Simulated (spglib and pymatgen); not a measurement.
```cif
data_Ca4S16Tm8
_chemical_formula_sum 'Ca4 Tm8 S16'
_space_group_name_H-M_alt 'Pnma'
_space_group_IT_number 62
_space_group_name_Hall '-P 2ac 2n'
_cell_length_a 12.82121
_cell_length_b 3.84789
_cell_length_c 12.99824
_cell_angle_alpha 90.000
_cell_angle_beta 90.000
_cell_angle_gamma 90.000
loop_
_atom_site_label
_atom_site_type_symbol
_atom_site_symmetry_multiplicity
_atom_site_Wyckoff_symbol
_atom_site_fract_x
_atom_site_fract_y
_atom_site_fract_z
_atom_site_occupancy
Ca1 Ca 4 c 0.36880 0.25000 0.41657 1
Tm1 Tm 4 c 0.10676 0.25000 0.58323 1
Tm2 Tm 4 c 0.14706 0.25000 0.20212 1
S1 S 4 c 0.21748 0.25000 0.76158 1
S2 S 4 c 0.25834 0.25000 0.02669 1
S3 S 4 c 0.03093 0.75000 0.11848 1
S4 S 4 c 0.03400 0.25000 0.38215 1
```

**Question.** Do the factor-group analysis of the Γ-point phonons.

**Answer.** Point group mmm, 28 atoms in the primitive cell, 84 modes. Γ = 14Ag + 7B1g + 14B2g + 7B3g + 7Au + 14B1u + 7B2u + 14B3u. Acoustic: B1u + B2u + B3u. IR active: 13B1u + 6B2u + 13B3u. Raman active: 14Ag + 7B1g + 14B2g + 7B3g. Silent: 7Au. (Labels as in phonopy's character tables, standard setting.)

**Question.** State what symmetry allows for the dielectric, piezoelectric and elastic tensors.

**Answer.** 
- Point group = mmm
- Centre of inversion = yes
- Chiral (Sohncke) group = no
- Spontaneous polarisation = forbidden
- Dielectric tensor = 3 independent; non-zero ε11, ε22, ε33
- Piezoelectric tensor = all zero
- Elastic tensor = 9 independent; non-zero C11, C12, C13, C22, C23, C33, C44, C55, C66

(Cartesian frame: a along x, b in the xy plane; Voigt indices.)

Structure: Materials Project mp-1194132, relaxed with DFT. (spglib and pymatgen; tolerance 0.01 Å.)
